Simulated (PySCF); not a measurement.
Gas-phase reaction: 2 H3SiCCH + 2 CH2 = 2 SiH3 + 3 C2H2 (acetylene)

Method: PySCF energies plus ideal-gas RRHO corrections (1 bar). † marks an energy on the PBE0/def2-TZVP geometry and frequencies; other levels use their own. CCSD(T) freezes the core. 6-31G* has spherical d functions here. Open shells (unrestricted): CH2 (multiplicity 3), SiH3 (multiplicity 2); the rest are closed-shell singlets. B3LYP is the form with VWN-RPA correlation. CCSD(T) isn't extrapolated to the basis-set limit.

```
level                ΔH°(298 K), kJ
-------------------  --------------
B3LYP/def2-TZVP†               -178
BLYP/def2-TZVP†                -208
CCSD(T)/def2-TZVPP†            -159
HF/6-31G*                        30
HF/def2-TZVP†                     …
M06-2X/def2-TZVP†                 …
PBE/def2-SVP                      …
PBE0/def2-SVP†                    …
PBE0/def2-TZVP                 -146
LDA/def2-TZVP†                 -210
```

Question: What belongs in the gaps?

Answer: 
- HF/def2-TZVP†, ΔH°(298 K), kJ: 7
- M06-2X/def2-TZVP†, ΔH°(298 K), kJ: -162
- PBE/def2-SVP, ΔH°(298 K), kJ: -182
- PBE0/def2-SVP†, ΔH°(298 K), kJ: -143
